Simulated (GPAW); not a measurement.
## Al2SeTe monolayer: work function by functional and basis

How far do functional and basis move the work function of Al2SeTe monolayer? Where a layer proves gapped, the work function hangs on where the smearing puts the Fermi level, and the band edges take its place.

Main program and level: GPAW 26.7.0; GPAW, PAW setups; layer in a repeated cell with vacuum, relaxation of atoms and in-plane cell, in the first sound run; inputs show where later runs differ.

## Step 1: Starting point

The cell holds 4 atoms: 1 Te, 2 Al and 1 Se. Its edges and angles: a = 3.947 Å, b = 3.947 Å, c = 20.585 Å, α = 90.0°, β = 90.0°, γ = 120.0°. Vacuum lies along c.

## Step 2: Relaxation

The atoms are relaxed first, since the surface dipole, and with it the work function, follows the positions of the outer layers.

Input file run.py:

```python
import json
import numpy as np
from ase import Atoms
from ase.filters import FrechetCellFilter
from ase.optimize import BFGS
from gpaw import GPAW, PW

slab = Atoms(
    ['Te', 'Al', 'Al', 'Se'],
    positions=[
        [-0.00000, 2.27869, 8.00000],
        [0.00000, 0.00000, 9.29305],
        [0.00000, 0.00000, 11.71305],
        [-0.00000, 2.27869, 12.58552]],
    cell=[[3.9468, 0.0, 0.0], [-1.9734, 3.41803, 0.0], [0.0, 0.0, 20.5855]],
    pbc=[True, True, True])

slab.calc = GPAW(mode=PW(600), xc='PBE', kpts={'size': (9, 9, 1), 'gamma': True},
                 occupations={'name': 'fermi-dirac', 'width': 0.05}, nbands='200%',
                 convergence={'density': 1e-05}, maxiter=200,
                 symmetry={'tolerance': 1e-3}, txt='slab.txt')
result = {}
# The in-plane cell is free; stress needs a cell that repeats along all three vectors
path = []
opt = BFGS(FrechetCellFilter(slab, mask=[1, 1, 0, 0, 0, 1]), maxstep=0.2)
opt.attach(lambda: path.append((slab.get_potential_energy(), slab.positions.tolist(), slab.get_forces().tolist())))
result['relaxed'] = bool(opt.run(fmax=0.02, steps=45))
result['path'] = path
result['cell'] = slab.cell.tolist()
print('in-plane lattice', slab.cell.cellpar().round(4)[[0, 1, 5]])
energy = slab.get_potential_energy()
fermi = slab.calc.get_fermi_level()
v = slab.calc.get_electrostatic_potential().mean((0, 1)) - fermi
n = slab.calc.get_pseudo_density().mean((0, 1))
L = slab.cell[2, 2]
z = np.arange(len(v)) * L / len(v)
low, high = slab.positions[:, 2].min(), slab.positions[:, 2].max()
below, above = np.interp([low - 5.8, high + 5.8], z, v)
slopes = [np.interp(x, z, np.gradient(v, z)) for x in (low - 5.8, high + 5.8)]
eps = np.array([[slab.calc.get_eigenvalues(k, s) for k in range(len(slab.calc.get_ibz_k_points()))]
                for s in range(slab.calc.get_number_of_spins())]) - fermi
top, bottom = eps[eps < 0].max(), eps[eps > 0].min()
dipole = slab.get_dipole_moment()[2]
print(f'energy {energy:.4f} eV, Fermi level {fermi:.4f} eV, dipole {dipole:.5f} e A')
print(f'potential 5.8 A off the faces, from the Fermi level: lower {below:.4f} eV, upper {above:.4f} eV')
print(f'slope of the potential there: lower {slopes[0]:.5f}, upper {slopes[1]:.5f} eV/A')
print(f'nearest levels on the mesh: {top:.4f} and {bottom:.4f} eV')
print('magnetic moment', round(slab.get_magnetic_moment(), 3))
result.update(energy=energy, fermi=fermi, dipole=dipole, below=below, above=above, slopes=slopes, edges=[top, bottom],
              z=z.tolist(), v=v.tolist(), n=n.tolist(), positions=slab.positions.tolist(),
              forces=slab.get_forces(apply_constraint=False).tolist(), moments=slab.get_magnetic_moments().tolist())
json.dump(result, open('result.json', 'w'))
```

Launch:

```
$ OMP_NUM_THREADS=1 OPENBLAS_NUM_THREADS=1 python run.py
```

The program printed:

```text
Step          Energy          fmax
BFGS:    0      -15.982107        1.252400
BFGS:    1      -16.022843        1.128536
BFGS:    2      -16.191810        0.358892
BFGS:    3      -16.197084        0.319532
BFGS:    4      -16.207458        0.240810
BFGS:    5      -16.215758        0.232818
BFGS:    6      -16.221203        0.187864
BFGS:    7      -16.224170        0.234209
BFGS:    8      -16.227502        0.207126
BFGS:    9      -16.230337        0.124237
BFGS:   10      -16.231720        0.088046
BFGS:   11      -16.232049        0.050495
BFGS:   12      -16.232123        0.022306
BFGS:   13      -16.232146        0.006695
in-plane lattice [  3.9498   3.9498 120.    ]
energy -16.2321 eV, Fermi level -0.8948 eV, dipole -0.02021 e A
potential 5.8 A off the faces, from the Fermi level: lower 4.5450 eV, upper 4.5965 eV
slope of the potential there: lower -0.01300, upper -0.01303 eV/A
nearest levels on the mesh: -0.8349 and 0.8848 eV
magnetic moment 0.0
```

Elapsed: 5.2 min, on 1 thread of Intel Xeon 6975P-C (Granite Rapids), shared host; peak memory 0.45 GiB.

Numbers from this step:

```
dipole along the normal                    : -0.02021 e·Å
levels nearest the Fermi level on the mesh : -0.8349, 0.8848 eV from the Fermi level
```

Table of electrostatic potential energy of an electron (without an applied field's), less the Fermi level, planar mean by z:

```tsv
z (Å)	electrostatic potential energy of an electron (without an applied field's), less the Fermi level, planar mean (eV)
0.0	4.57
0.5	4.56
1.0	4.56
1.5	4.55
2.0	4.55
2.5	4.54
3.0	4.53
3.5	4.53
4.0	4.52
4.5	4.51
5.0	4.49
5.5	4.42
6.0	4.16
6.5	3.14
7.0	-0.739
7.5	-11.4
8.0	-15.2
8.5	-7.05
9.0	-7.57
9.5	-4.97
10.0	0.506
10.5	2.17
11.0	-0.153
11.5	-6.12
12.0	-8.26
12.5	-11.1
13.0	-12.8
13.5	-1.03
14.0	3.30
14.5	4.34
15.0	4.57
15.5	4.62
16.0	4.63
16.5	4.62
17.0	4.62
17.5	4.61
18.0	4.60
18.5	4.60
19.0	4.59
19.5	4.59
20.0	4.58
```

The pseudo valence density, planar mean oscillates, so the rows of the table below give means over windows of 0.5 Å about each position, cut where the curve ends. Its maxima inside the range that stand out by 2 % of the span (Å: e/Å³): 7.38: 0.243, 8.41: 0.320, 12.35: 0.349, 13.21: 0.287. Its minima: 7.72: 0.115, 10.46: 0.0869, 12.87: 0.179.

The pseudo valence density, planar mean by z; means over each step:

z (Å), pseudo valence density, planar mean (e/Å³) and a bar:
```
      3.5      0.000 
      4.0      0.000 
      4.5      0.000 
      5.0      0.001 
      5.5      0.004 
      6.0      0.016 ##
      6.5      0.061 ######
      7.0      0.175 #################
      7.5      0.193 ###################
      8.0      0.188 ##################
      8.5      0.294 #############################
      9.0      0.166 ################
      9.5      0.102 ##########
     10.0      0.094 #########
     10.5      0.088 #########
     11.0      0.097 #########
     11.5      0.116 ###########
     12.0      0.227 ######################
     12.5      0.307 ##############################
     13.0      0.232 #######################
     13.5      0.210 ####################
     14.0      0.070 #######
     14.5      0.017 ##
     15.0      0.004 
     15.5      0.001 
     16.0      0.000 
     16.5      0.000 
     17.0      0.000
```

The relaxation lowered the energy of the cell by 0.250 eV (energies extrapolated to zero smearing; the optimiser's log prints free energies). The largest force left on a free atom is 0.0067 eV/Å.

## Step 3: Plane waves, PBE

With the geometry fixed, the planar mean of the potential gives the vacuum level on each side.

This step: GPAW, PAW setups; slab in vacuum (GPAW 26.7.0).

The cell differs from the one that the last finished run ended in (c 20.585 → 21.026 Å).

run.py, as its differences from that of step 2:

```diff
@@ -3,4 +3,2 @@
 from ase import Atoms
-from ase.filters import FrechetCellFilter
-from ase.optimize import BFGS
 from gpaw import GPAW, PW
@@ -10,22 +8,15 @@
     positions=[
-        [-0.00000, 2.27869, 8.00000],
-        [0.00000, 0.00000, 9.29305],
-        [0.00000, 0.00000, 11.71305],
-        [-0.00000, 2.27869, 12.58552]],
-    cell=[[3.9468, 0.0, 0.0], [-1.9734, 3.41803, 0.0], [0.0, 0.0, 20.5855]],
-    pbc=[True, True, True])
+        [-0.00000, 2.28042, 8.00000],
+        [0.00000, -0.00000, 9.35798],
+        [0.00000, -0.00000, 11.93686],
+        [-0.00000, 2.28042, 13.02598]],
+    cell=[[3.9498, -0.0, 0.0], [-1.9749, 3.42063, 0.0], [0.0, 0.0, 21.026]],
+    pbc=[True, True, False])
 
-slab.calc = GPAW(mode=PW(600), xc='PBE', kpts={'size': (9, 9, 1), 'gamma': True},
+slab.calc = GPAW(mode=PW(400), xc='PBE', kpts={'size': (9, 9, 1), 'gamma': True},
                  occupations={'name': 'fermi-dirac', 'width': 0.05}, nbands='200%',
                  convergence={'density': 1e-05}, maxiter=200,
+                 poissonsolver={'dipolelayer': 'xy'},
                  symmetry={'tolerance': 1e-3}, txt='slab.txt')
 result = {}
-# The in-plane cell is free; stress needs a cell that repeats along all three vectors
-path = []
-opt = BFGS(FrechetCellFilter(slab, mask=[1, 1, 0, 0, 0, 1]), maxstep=0.2)
-opt.attach(lambda: path.append((slab.get_potential_energy(), slab.positions.tolist(), slab.get_forces().tolist())))
-result['relaxed'] = bool(opt.run(fmax=0.02, steps=45))
-result['path'] = path
-result['cell'] = slab.cell.tolist()
-print('in-plane lattice', slab.cell.cellpar().round(4)[[0, 1, 5]])
 energy = slab.get_potential_energy()
```

The program printed:

```text
energy -16.2110 eV, Fermi level -0.9709 eV, dipole -0.01346 e A
potential 5.8 A off the faces, from the Fermi level: lower 4.4820 eV, upper 4.6592 eV
slope of the potential there: lower 0.00000, upper -0.00002 eV/A
nearest levels on the mesh: -0.8390 and 0.8845 eV
magnetic moment 0.0
```

Elapsed: 15 s, on 1 thread; peak memory 0.21 GiB.

This step gave:

```yaml
dipole_along_the_normal: -0.01346 e·Å
levels_nearest_the_fermi_level_on_the_mesh: -0.8390, 0.8845 eV from the Fermi level
upper_work_function: 4.659 eV
lower_work_function: 4.482 eV
upper_ionisation_energy: 5.498 eV
```

Table of electrostatic potential energy of an electron (without an applied field's), less the Fermi level, planar mean by z:

```tsv
z (Å)	electrostatic potential energy of an electron (without an applied field's), less the Fermi level, planar mean (eV)
0	4.57
1	4.48
2	4.48
3	4.48
4	4.48
5	4.47
6	4.28
7	1.25
8	-16.4
9	-6.72
10	-1.12
11	1.15
12	-8.44
13	-15.1
14	2.33
15	4.54
16	4.65
17	4.66
18	4.66
19	4.66
20	4.66
```

The pseudo valence density, planar mean oscillates, so the rows of the table below give means over windows of 0.5 Å about each position, cut where the curve ends. Its maxima inside the range that stand out by 2 % of the span (Å: e/Å³): 7.51: 0.247, 8.58: 0.320, 12.66: 0.350, 13.52: 0.271. Its minima: 7.94: 0.107, 10.73: 0.0872, 13.09: 0.183.

Pseudo valence density, planar mean against z; means over each step:

```tsv
z (Å)	pseudo valence density, planar mean (e/Å³)
3.5	9.6e-6
4.0	3.7e-5
4.5	1.5e-4
5.0	6.2e-4
5.5	0.00242
6.0	0.00988
6.5	0.0397
7.0	0.127
7.5	0.216
8.0	0.155
8.5	0.282
9.0	0.220
9.5	0.111
10.0	0.0976
10.5	0.0886
11.0	0.0924
11.5	0.107
12.0	0.169
12.5	0.311
13.0	0.240
13.5	0.246
14.0	0.110
14.5	0.0298
15.0	0.00689
15.5	0.00151
16.0	3.7e-4
16.5	8.8e-5
17.0	2.0e-5
```

The layer is gapped, so the Fermi level lies somewhere inside the gap, set by smearing and numerics, and these work functions are no property of the material; the band edges below the vacuum level are. The potential is flat to 2.1e-5 eV/Å where it is read, so the vacuum is wide enough.

## Step 4: Self-consistent run: xc = "vdW-DF2"

The same geometry under vdW-DF2, to see how far the functional moves the levels against the vacuum (the van der Waals functionals take revPBE setups).

run.py, as its differences from that of step 3:

```diff
@@ -15,3 +15,3 @@
 
-slab.calc = GPAW(mode=PW(400), xc='PBE', kpts={'size': (9, 9, 1), 'gamma': True},
+slab.calc = GPAW(mode=PW(400), xc='vdW-DF2', kpts={'size': (9, 9, 1), 'gamma': True},
                  occupations={'name': 'fermi-dirac', 'width': 0.05}, nbands='200%',
```

The program printed:

```text
energy -228.9874 eV, Fermi level -1.1299 eV, dipole -0.01432 e A
potential 5.8 A off the faces, from the Fermi level: lower 4.7781 eV, upper 4.9668 eV
slope of the potential there: lower -0.00019, upper 0.00013 eV/A
nearest levels on the mesh: -0.8830 and 0.8920 eV
magnetic moment 0.0
```

The job ended after 38 s (1 thread; peak memory 0.42 GiB).

This step gave:

```yaml
dipole_along_the_normal: -0.01432 e·Å
levels_nearest_the_fermi_level_on_the_mesh: -0.8830, 0.8920 eV from the Fermi level
upper_work_function: 4.967 eV
lower_work_function: 4.778 eV
upper_ionisation_energy: 5.850 eV
```

The electrostatic potential energy of an electron (without an applied field's), less the Fermi level, planar mean by z:

```tsv
z (Å)	electrostatic potential energy of an electron (without an applied field's), less the Fermi level, planar mean (eV)
0	4.87
1	4.78
2	4.78
3	4.78
4	4.78
5	4.76
6	4.53
7	1.31
8	-16.5
9	-6.80
10	-1.33
11	0.948
12	-8.52
13	-15.1
14	2.45
15	4.81
16	4.95
17	4.97
18	4.97
19	4.97
20	4.97
```

The pseudo valence density, planar mean oscillates, so the rows of the table below give means over windows of 0.5 Å about each position, cut where the curve ends. Its maxima inside the range that stand out by 2 % of the span (Å: e/Å³): 7.51: 0.246, 8.58: 0.322, 12.66: 0.352, 13.52: 0.270. Its minima: 7.94: 0.105, 10.73: 0.0868, 13.09: 0.182.

Table of pseudo valence density, planar mean by z; means over each step:

```tsv
z (Å)	pseudo valence density, planar mean (e/Å³)
3.5	1.8e-5
4.0	5.5e-5
4.5	2.0e-4
5.0	7.8e-4
5.5	0.00287
6.0	0.0108
6.5	0.0405
7.0	0.127
7.5	0.215
8.0	0.154
8.5	0.282
9.0	0.222
9.5	0.111
10.0	0.0966
10.5	0.0881
11.0	0.0918
11.5	0.106
12.0	0.169
12.5	0.313
13.0	0.239
13.5	0.244
14.0	0.110
14.5	0.0308
15.0	0.00767
15.5	0.00183
16.0	4.8e-4
16.5	1.2e-4
17.0	3.3e-5
```

Force by atom:

```tsv
atom	x (eV/Å)	y (eV/Å)	z (eV/Å)	size
Te1	0.000	0.000	-0.261	0.261
Al2	0.000	0.000	0.152	0.152
Al3	0.000	0.000	-0.086	0.086
Se4	0.000	0.000	0.195	0.195
```

The highest filled level lies 0.883 eV under the Fermi level, so the ionisation energy from the upper face is 4.967 + 0.883 = 5.850 eV, against 5.498 eV in the base run.

## Step 5: OptPBE vdW: xc = "optPBE-vdW"

The same geometry under optPBE-vdW, to see how far the functional moves the levels against the vacuum (the van der Waals functionals take revPBE setups).

run.py, as its differences from that of step 4:

```diff
@@ -15,3 +15,3 @@
 
-slab.calc = GPAW(mode=PW(400), xc='vdW-DF2', kpts={'size': (9, 9, 1), 'gamma': True},
+slab.calc = GPAW(mode=PW(400), xc='optPBE-vdW', kpts={'size': (9, 9, 1), 'gamma': True},
                  occupations={'name': 'fermi-dirac', 'width': 0.05}, nbands='200%',
```

The program printed:

```text
energy -53.4164 eV, Fermi level -1.0704 eV, dipole -0.01323 e A
potential 5.8 A off the faces, from the Fermi level: lower 4.6596 eV, upper 4.8337 eV
slope of the potential there: lower -0.00000, upper -0.00002 eV/A
nearest levels on the mesh: -0.8818 and 0.9299 eV
magnetic moment 0.0
```

The job ended after 36 s (1 thread; peak memory 0.41 GiB).

Numbers from this step:

```yaml
dipole_along_the_normal: -0.01323 e·Å
levels_nearest_the_fermi_level_on_the_mesh: -0.8818, 0.9299 eV from the Fermi level
upper_work_function: 4.834 eV
lower_work_function: 4.660 eV
upper_ionisation_energy: 5.716 eV
```

The highest filled level lies 0.882 eV under the Fermi level, so the ionisation energy from the upper face is 4.834 + 0.882 = 5.716 eV, against 5.498 eV in the base run.

## Step 6: Self-consistent run: xc = "LDA"

The same geometry under LDA, to see how far the functional moves the levels against the vacuum.

run.py, as its differences from that of step 5:

```diff
@@ -15,3 +15,3 @@
 
-slab.calc = GPAW(mode=PW(400), xc='optPBE-vdW', kpts={'size': (9, 9, 1), 'gamma': True},
+slab.calc = GPAW(mode=PW(400), xc='LDA', kpts={'size': (9, 9, 1), 'gamma': True},
                  occupations={'name': 'fermi-dirac', 'width': 0.05}, nbands='200%',
```

The program printed:

```text
energy -18.0898 eV, Fermi level -1.2492 eV, dipole -0.01244 e A
potential 5.8 A off the faces, from the Fermi level: lower 4.7659 eV, upper 4.9294 eV
slope of the potential there: lower 0.00001, upper -0.00002 eV/A
nearest levels on the mesh: -0.8005 and 0.8458 eV
magnetic moment 0.0
```

Run time: 14 s. Hardware: 1 thread; peak memory 0.2 GiB.

Numbers from this step:

- dipole along the normal: -0.01244 e·Å
- levels nearest the Fermi level on the mesh: -0.8005, 0.8458 eV from the Fermi level
- upper work function: 4.929 eV
- lower work function: 4.766 eV
- upper ionisation energy: 5.730 eV

The highest filled level lies 0.800 eV under the Fermi level, so the ionisation energy from the upper face is 4.929 + 0.800 = 5.730 eV, against 5.498 eV in the base run.

## Step 7: Self-consistent run: xc = "revPBE"

The same geometry under revPBE, to see how far the functional moves the levels against the vacuum.

run.py, as its differences from that of step 6:

```diff
@@ -15,3 +15,3 @@
 
-slab.calc = GPAW(mode=PW(400), xc='LDA', kpts={'size': (9, 9, 1), 'gamma': True},
+slab.calc = GPAW(mode=PW(400), xc='revPBE', kpts={'size': (9, 9, 1), 'gamma': True},
                  occupations={'name': 'fermi-dirac', 'width': 0.05}, nbands='200%',
```

The program printed:

```text
energy -15.3098 eV, Fermi level -0.8693 eV, dipole -0.01352 e A
potential 5.8 A off the faces, from the Fermi level: lower 4.3735 eV, upper 4.5515 eV
slope of the potential there: lower 0.00000, upper -0.00002 eV/A
nearest levels on the mesh: -0.8639 and 0.9096 eV
magnetic moment 0.0
```

The job ended after 14 s (1 thread; peak memory 0.21 GiB).

This step gave:

| Item | Value |
| --- | --- |
| dipole along the normal | -0.01352 e·Å |
| levels nearest the Fermi level on the mesh | -0.8639, 0.9096 eV from the Fermi level |
| upper work function | 4.551 eV |
| lower work function | 4.373 eV |
| upper ionisation energy | 5.415 eV |

Electrostatic potential energy of an electron (without an applied field's), less the Fermi level, planar mean against z:

```tsv
z (Å)	electrostatic potential energy of an electron (without an applied field's), less the Fermi level, planar mean (eV)
0.0	4.46
0.5	4.37
1.0	4.37
1.5	4.37
2.0	4.37
2.5	4.37
3.0	4.37
3.5	4.37
4.0	4.37
4.5	4.37
5.0	4.36
5.5	4.32
6.0	4.18
6.5	3.57
7.0	1.16
7.5	-6.84
8.0	-16.5
8.5	-9.48
9.0	-6.81
9.5	-7.04
10.0	-1.22
10.5	1.94
11.0	1.06
11.5	-3.83
12.0	-8.54
12.5	-8.92
13.0	-15.1
13.5	-4.63
14.0	2.24
14.5	4.02
15.0	4.43
15.5	4.52
16.0	4.54
16.5	4.55
17.0	4.55
17.5	4.55
18.0	4.55
18.5	4.55
19.0	4.55
19.5	4.55
20.0	4.55
20.5	4.55
```

The highest filled level lies 0.864 eV under the Fermi level, so the ionisation energy from the upper face is 4.551 + 0.864 = 5.415 eV, against 5.498 eV in the base run.

## Step 8: Self-consistent run: xc = "RPBE"

The same geometry under RPBE, to see how far the functional moves the levels against the vacuum.

run.py, as its differences from that of step 7:

```diff
@@ -15,3 +15,3 @@
 
-slab.calc = GPAW(mode=PW(400), xc='revPBE', kpts={'size': (9, 9, 1), 'gamma': True},
+slab.calc = GPAW(mode=PW(400), xc='RPBE', kpts={'size': (9, 9, 1), 'gamma': True},
                  occupations={'name': 'fermi-dirac', 'width': 0.05}, nbands='200%',
```

The program printed:

```text
energy -15.1928 eV, Fermi level -0.8548 eV, dipole -0.01386 e A
potential 5.8 A off the faces, from the Fermi level: lower 4.3667 eV, upper 4.5493 eV
slope of the potential there: lower 0.00000, upper -0.00002 eV/A
nearest levels on the mesh: -0.8720 and 0.9178 eV
magnetic moment 0.0
```

Elapsed: 16 s, on 1 thread; peak memory 0.21 GiB.

Numbers from this step:

```
dipole along the normal                    : -0.01386 e·Å
levels nearest the Fermi level on the mesh : -0.8720, 0.9178 eV from the Fermi level
upper work function                        : 4.549 eV
lower work function                        : 4.367 eV
upper ionisation energy                    : 5.421 eV
```

The highest filled level lies 0.872 eV under the Fermi level, so the ionisation energy from the upper face is 4.549 + 0.872 = 5.421 eV, against 5.498 eV in the base run.

[end of part 1 of 2]

[Logs are printed without paths, hosts, clocks, repeated set-up lines and the standing remarks that a program may print on its own settings, such as how far it seeks lower states.]

[Hosts, paths, dates, database ids (printed as entryN), source tags and the programs' standing remarks are cut or masked in the printed files.]
